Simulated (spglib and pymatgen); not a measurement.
# Dy2Hf2O7: a form to analyse

```
CELL_PARAMETERS angstrom
      0.00000     5.20902     5.20902
      5.20902     0.00000     5.20902
      5.20902     5.20902     0.00000
ATOMIC_POSITIONS crystal
  Dy 0.12500 0.62500 0.12500
  Dy 0.12500 0.12500 0.12500
  Dy 0.62500 0.12500 0.12500
  Dy 0.12500 0.12500 0.62500
  Hf 0.62500 0.12500 0.62500
  Hf 0.62500 0.62500 0.62500
  Hf 0.12500 0.62500 0.62500
  Hf 0.62500 0.62500 0.12500
  O  0.00000 0.00000 0.00000
  O  0.25000 0.25000 0.25000
  O  0.28706 0.28706 0.71294
  O  0.53706 0.53706 0.96294
  O  0.71294 0.71294 0.28706
  O  0.96294 0.96294 0.53706
  O  0.71294 0.28706 0.28706
  O  0.96294 0.53706 0.53706
  O  0.28706 0.71294 0.71294
  O  0.53706 0.96294 0.96294
  O  0.28706 0.71294 0.28706
  O  0.53706 0.96294 0.53706
  O  0.71294 0.28706 0.71294
  O  0.96294 0.53706 0.96294
```

Problem. Give the reciprocal lattice vectors (with 2π) and the volume of the Brillouin zone.

Solution. rows in 1/Å:
```
-0.6031   0.6031   0.6031
 0.6031  -0.6031   0.6031
 0.6031   0.6031  -0.6031
```

Zone volume 0.8775 Å⁻³.

Problem. How many irreducible k-points remain of a Γ-centred 6×6×6 mesh, with time reversal?

Solution. 16 of 216.

Structure: Materials Project mp-3611, relaxed with DFT. Analysis: spglib and pymatgen, 0.01 Å.
